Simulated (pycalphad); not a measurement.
Source of the numbers: pycalphad with the COST 507 light-alloy database (1999); pressure 1 atm. The data set is of 1999 and partly superseded. Amounts are mole fractions of atoms. Kinetics are ignored, which matters at the lower temperatures.

### Question
Give the equilibrium state of Ta-87.3Ti (at.%) at 527 °C.

### Answer
```
T = 800.00 K, P = 101325 Pa, N = 1 mol of atoms
G = -33820 J/mol, H = 15249 J/mol, S = 61.34 J/(mol K)  (SER reference)
chemical potentials (J/mol): Ta -42389, Ti -32573
phase             fraction      x(Ta)      x(Ti)
HCP_A3              0.8494     0.0283     0.9717
BCC_A2              0.1506     0.6837     0.3163
```

### Question
Give the equilibrium state of Ta-87.3Ti (at.%) at 1802 °C.

### Answer
liquid, fraction 0.759, with 88.9 Ti at.%; bcc, fraction 0.241, with 82.3 Ti at.%.

BCC_A2 is bcc; HCP_A3 is hcp.
